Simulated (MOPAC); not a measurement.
MOPAC input (PM6):

```
PM6 1SCF CHARGE=1 GEO-OK AUX(PRECISION=9) THREADS=1
F3Si

F     1.52215281 1   -0.02449207 1    0.02666782 1
Si    0.00000000 1    0.00000000 1    0.00000000 1
F    -0.73994970 1    1.33066329 1   -0.00835788 1
F    -0.78220311 1   -1.30617122 1   -0.01830993 1
```

From the last part of the output:

```
                                                       MOPAC v23.2.5 Linux

          FINAL HEAT OF FORMATION =        -52.75273 KCAL/MOL =    -220.71741 KJ/MOL

          COSMO AREA              =         89.95 SQUARE ANGSTROMS
          COSMO VOLUME            =         76.17 CUBIC ANGSTROMS

          IONIZATION POTENTIAL    =         20.977985 EV
          HOMO LUMO ENERGIES (EV) =        -20.978 -8.196
          NO. OF FILLED LEVELS    =         12
          MOLECULAR WEIGHT        =         85.0807         POINT GROUP:  D3h

          MOLECULAR DIMENSIONS (Angstroms)

            Atom       Atom       Distance
            F     4    F     1     2.63719
            F     3    F     1     2.28388
            F     4   Si     2     0.00000

          SCF CALCULATIONS        =          1

   ATOM   CHEMICAL          X               Y               Z
  NUMBER   SYMBOL      (ANGSTROMS)     (ANGSTROMS)     (ANGSTROMS)

     1       F          1.52215281  *  -0.02449207  *   0.02666782  *
     2      Si          0.00000000  *   0.00000000  *   0.00000000  *
     3       F         -0.73994970  *   1.33066329  *  -0.00835788  *
     4       F         -0.78220311  *  -1.30617122  *  -0.01830993  *

                             CARTESIAN COORDINATES

   1    F        1.522152810    -0.024492070     0.026667820
   2   Si        0.000000000     0.000000000     0.000000000
   3    F       -0.739949700     1.330663290    -0.008357880
   4    F       -0.782203110    -1.306171220    -0.018309930

           Empirical Formula: F3 Si  =     4 atoms

      MOLECULAR POINT GROUP   :   D3h

                  EIGENVALUES
 -47.72751 -47.72751 -47.11476 -23.88779 -22.68486 -22.68486 -21.91573 -21.83585
 -21.83585 -21.34188 -21.34188 -20.97799  -8.19604  -5.16113  -5.16113  -4.00213
  -4.00213  -3.90552  -3.38394  -1.28875  -1.28875

              NET ATOMIC CHARGES AND DIPOLE CONTRIBUTIONS

  ATOM NO.   TYPE          CHARGE      No. of ELECS.   s-Pop       p-Pop       d-Pop
    1          F          -0.198265        7.1983     1.92362     5.27464
    2         Si           1.594795        2.4052     0.59563     0.65896     1.15061
    3          F          -0.198265        7.1983     1.92362     5.27464
    4          F          -0.198265        7.1983     1.92362     5.27464
 DIPOLE           X         Y         Z       TOTAL
 POINT-CHG.    -0.000     0.000    -0.000     0.000
 HYBRID         0.000    -0.000    -0.000     0.000
 SUM           -0.000     0.000    -0.000     0.000

          ATOMIC ORBITAL ELECTRON POPULATIONS

     Atom    s        px        py        pz      x^2-y^2     xz        z^2       yz        xy
    1  F   1.92362   1.59130   1.86013   1.82322
    2 Si   0.59563   0.24385   0.24387   0.17124   0.34967   0.17942   0.09235   0.17950   0.34967
    3  F   1.92362   1.79664   1.65470   1.82330
    4  F   1.92362   1.78918   1.66220   1.82327

 **********************
 *                    *
 * JOB ENDED NORMALLY *
 *                    *
 **********************

 == MOPAC DONE ==
```

The dipole moment of an ion depends on the origin.
